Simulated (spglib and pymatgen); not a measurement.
Space group Pnma (No. 62); a = 13.4006 Å, b = 9.2280 Å, c = 8.4862 Å, α = β = γ = 90.00°

```json
[
 {"atom": "K", "site": "8d", "symmetry": "1", "x": "0.1721", "y": "0.0048", "z": "0.9435"},
 {"atom": "Pr", "site": "4c", "symmetry": ".m.", "x": "0.0067", "y": "0.2500", "z": "0.4205"},
 {"atom": "Br", "site": "4c", "symmetry": ".m.", "x": "0.0069", "y": "0.2500", "z": "0.0686"},
 {"atom": "Br", "site": "8d", "symmetry": "1", "x": "0.0776", "y": "0.5455", "z": "0.3305"},
 {"atom": "Br", "site": "4c", "symmetry": ".m.", "x": "0.2917", "y": "0.2500", "z": "0.1632"},
 {"atom": "Br", "site": "4c", "symmetry": ".m.", "x": "0.1839", "y": "0.2500", "z": "0.6279"}
]
```

Question: List all atoms of the conventional cell.

Answer: 32 atoms, in fractional coordinates:

```tsv
atom	x	y	z
K	0.1721	0.0048	0.9435
K	0.1721	0.4952	0.9435
K	0.3279	0.5048	0.4435
K	0.3279	0.9952	0.4435
K	0.6721	0.0048	0.5565
K	0.6721	0.4952	0.5565
K	0.8279	0.5048	0.0565
K	0.8279	0.9952	0.0565
Pr	0.0067	0.2500	0.4205
Pr	0.4933	0.7500	0.9205
Pr	0.5067	0.2500	0.0795
Pr	0.9933	0.7500	0.5795
Br	0.0069	0.2500	0.0686
Br	0.4931	0.7500	0.5686
Br	0.5069	0.2500	0.4314
Br	0.9931	0.7500	0.9314
Br	0.0776	0.5455	0.3305
Br	0.0776	0.9545	0.3305
Br	0.4224	0.0455	0.8305
Br	0.4224	0.4545	0.8305
Br	0.5776	0.5455	0.1695
Br	0.5776	0.9545	0.1695
Br	0.9224	0.0455	0.6695
Br	0.9224	0.4545	0.6695
Br	0.2083	0.7500	0.6632
Br	0.2917	0.2500	0.1632
Br	0.7083	0.7500	0.8368
Br	0.7917	0.2500	0.3368
Br	0.1839	0.2500	0.6279
Br	0.3161	0.7500	0.1279
Br	0.6839	0.2500	0.8721
Br	0.8161	0.7500	0.3721
```

Coordinates from mp-28276 of the Materials Project (computed, not measured). (spglib and pymatgen; tolerance 0.01 Å.)
